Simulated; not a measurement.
Input and output of a self-consistent single point for CsNaTiO₃ (Cmcm, 12 atoms in the cell) (unnamed code).

Computed with PBEsol, default PAW files made with PBE (plane waves; the unnamed code).

```xyz
12
Lattice="3.0376 -5.6972 0.0000 3.0376 5.6972 0.0000 0.0000 0.0000 5.6711" Properties=species:S:1:pos:R:3 pbc="T T T"
Cs     3.0376    -2.6474     1.4178
Cs     3.0376     2.6474     4.2534
Na     3.0376    -0.8411     4.2534
Na     3.0376     0.8411     1.4178
Ti     3.0376    -5.1404     4.2534
Ti     3.0376     5.1404     1.4178
O      3.0376    -3.3701     4.2534
O      3.0376     3.3701     1.4178
O      1.2802     0.0000     2.8356
O      4.7950     0.0000     2.8356
O      4.7950     0.0000     0.0000
O      1.2802     0.0000     0.0000
```

Reference input (self-consistent single point, DFT, PBEsol, plane waves, default PAW files made with PBE): basis.ecutwfc = 420 eV; kpoints.mp_grid.grid = 3 3 3; kpoints.mp_grid.shift = 0.5 0.5 0.5; hamiltonian.xc = pbesol; hamiltonian.pseudopotentials = {kind: paw} (the program's default PAW files); scf.occupations.method = gaussian; scf.occupations.width = 0.02 eV. This run's input differs from it in these lines:

Input for the unnamed code:
```diff
@@ -19,3 +19,3 @@
 basis:
-  ecutwfc: 420.0
+  ecutwfc: 630.0
 kpoints:
```

Output, abridged:

```
SCF iter   1: F=—  HF=-22450.583526 eV  |F-HF|=—  |Δ(HF+E_count)|=         —  Δρ=1.21e-2  dr2=2.57e-1  ethr=1.77e-3  ⟨swp⟩=6.5  Hψ=2043  notcnv=0  defer=1
all-band conjugate gradients solve this SCF's bands
preconditioner: auto → Resta (q_TF=auto, 2.422 Å⁻¹)
SCF iter   2: F=—  HF=-22450.539950 eV  |F-HF|=—  |Δ(HF+E_count)|=   4.36e-2  Δρ=6.57e-3  dr2=8.69e-2  ethr=2.67e-4  ⟨swp⟩=2.8  Hψ=864  notcnv=0  defer=34
   [... lines left out ...]
SCF iter   5: F=—  HF=-22450.525306 eV  |F-HF|=—  |Δ(HF+E_count)|=   4.16e-5  Δρ=3.88e-4  dr2=2.66e-4  ethr=1.12e-6  ⟨swp⟩=2.0  Hψ=622  notcnv=0  defer=34
SCF iter   6: F=—  HF=-22450.525333 eV  |F-HF|=—  |Δ(HF+E_count)|=   2.72e-5  Δρ=7.71e-5  dr2=1.05e-5  ethr=2.77e-7  ⟨swp⟩=2.0  Hψ=663  notcnv=0  defer=34
SCF iter   7: F=—  HF=-22450.525546 eV  |F-HF|=—  |Δ(HF+E_count)|=   2.13e-4  Δρ=1.84e-5  dr2=6.56e-7  ethr=1.09e-8  ⟨swp⟩=2.0  Hψ=704  notcnv=0  defer=34
SCF iter   8: F=-22450.525546 eV  HF=-22450.525546 eV  |F-HF|=3.54e-8  |Δ(HF+E_count)|=   2.99e-7  Δρ=5.34e-6  dr2=5.71e-8  ethr=1.04e-10  ⟨swp⟩=11.4  Hψ=2245  notcnv=0
SCF 1 converged in 8 iterations: F = -22450.525546 eV  dr2 = 5.71e-8
Free energy (F): -22450.525546 eV
Internal energy: -22450.525546 eV  (E = F + TS)
E sigma→0 (E₀):  -22450.525546 eV
Fermi energy:    7.462473 eV
--- Forces (eV/Å), atoms counted from 1 ---
  atom   1  Cs     0.00000000    -0.05079090    -0.00000000
  atom   2  Cs     0.00000000     0.05079090     0.00000000
  atom   3  Na     0.00000000     0.04843599     0.00000000
  atom   4  Na     0.00000000    -0.04843599    -0.00000000
  atom   5  Ti     0.00000000     0.14066372     0.00000000
  atom   6  Ti     0.00000000    -0.14066372    -0.00000000
  atom   7  O      0.00000000    -0.49132970    -0.00000000
  atom   8  O      0.00000000     0.49132970     0.00000000
  atom   9  O     -0.33994473    -0.00000000     0.00000000
   [... lines left out ...]
  atom  12  O     -0.33994473     0.00000000     0.00000000
--- Stress (GPa, compression-positive) ---
       -3.749688       0.000000      -0.000000
        0.000000      -3.528048      -0.000000
       -0.000000      -0.000000      -4.301270
  P = ⅓ Tr σ = -3.8597 GPa (-38.597 kbar)
  The stress holds the Pulay correction. Without it, at fixed plane waves, as pw.x and ABINIT print it: P = -3.8678 GPa
```

The run converged in 8 iterations. Against the reference run the free energy falls by 3.5 meV/atom, the pressure stays at -3.86 GPa, the largest force hardly changes (0.490 to 0.491 eV/Å) and the gap on the mesh stays at 3.617 eV.

The starting cell comes from a database of computed structures (which also holds hypothetical and non-ambient phases and stackings), without a prior relaxation at this level. The unnamed code's pressure includes its estimate of the finite-basis (Pulay) stress. The shifted mesh does not hold Γ, so a gap read on it misses any band edge there.
